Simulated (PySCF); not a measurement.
Gas-phase reaction: 4 H₂SiO ⇌ SiO₂ + c-Si₃H₆ + 2 OH

Energies from PySCF, thermal terms from the rigid-rotor harmonic-oscillator model, ideal gas at 1 bar. † marks an energy on the PBE0/def2-TZVP geometry and frequencies; other levels use their own. MP2 freezes the core. 6-31G* has spherical d functions here. Open shells (unrestricted): OH (multiplicity 2); the rest are closed-shell singlets. Spin-orbit splitting is ignored; it lowers the true energy and changes the entropy of OH. B3LYP is the form with VWN-RPA correlation. H₂SiO, c-Si₃H₆: computed as isolated molecules; such fragments, hydroxides, amides, oligomers or adducts are transient or little studied in the gas. MP2 isn't extrapolated to the basis-set limit.

```json
[
 {"level": "B3LYP/6-31G*", "ΔH°(298 K), kJ": "[?]"},
 {"level": "B3LYP/def2-TZVP†", "ΔH°(298 K), kJ": "467"},
 {"level": "BLYP/def2-TZVP†", "ΔH°(298 K), kJ": "506"},
 {"level": "MP2/def2-SVP†", "ΔH°(298 K), kJ": "449"},
 {"level": "PBE/def2-SVP", "ΔH°(298 K), kJ": "[?]"},
 {"level": "PBE/def2-TZVP†", "ΔH°(298 K), kJ": "434"},
 {"level": "PBE0/def2-QZVP†", "ΔH°(298 K), kJ": "[?]"}
]
```

Task: What belongs in the gaps?

Result: 
- B3LYP/6-31G*, ΔH°(298 K), kJ: 452
- PBE/def2-SVP, ΔH°(298 K), kJ: 408
- PBE0/def2-QZVP†, ΔH°(298 K), kJ: 385
